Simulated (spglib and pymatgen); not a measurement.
Space group P2₁/c (No. 14); a = 7.588 Å, b = 11.496 Å, c = 8.862 Å, α = γ = 90.00°, β = 109.83°

| atom | site | symmetry | x | y | z |
|---|---|---|---|---|---|
| Sb | 4e | 1 | 0.0467 | 0.1659 | 0.1748 |
| I | 4e | 1 | 0.2224 | 0.9493 | 0.2003 |
| I | 4e | 1 | 0.3287 | 0.2533 | 0.4486 |
| I | 4e | 1 | 0.2120 | 0.6006 | 0.1809 |

Q: List the spots of the zero-order Laue zone for the beam along [111].

A: one of each Friedel pair, out to 0.53 1/Å (kinematic intensities, thin crystal, no double diffraction; above 0.5 % of the strongest):

```tsv
hkl	g (1/Å)	d (Å)	I (%)
0 1 -1	0.148	6.749	1.8
1 -1 0	0.165	6.064	2.5
1 1 -2	0.249	4.018	5.1
1 -2 1	0.275	3.635	42
2 -1 -1	0.279	3.588	5.0
0 2 -2	0.296	3.374	52
2 0 -2	0.301	3.325	100
2 -2 0	0.330	3.032	18
1 2 -3	0.381	2.624	5.6
2 1 -3	0.384	2.607	4.7
3 -1 -2	0.416	2.402	23
2 -3 1	0.429	2.333	3.3
3 -3 0	0.495	2.021	29
2 2 -4	0.498	2.009	9.7
1 3 -4	0.522	1.916	0.6
3 1 -4	0.527	1.898	35
```

The structure is the DFT-relaxed one (GGA, GGA+U or r2SCAN) of Materials Project entry mp-569224. (spglib and pymatgen; tolerance 0.01 Å.)
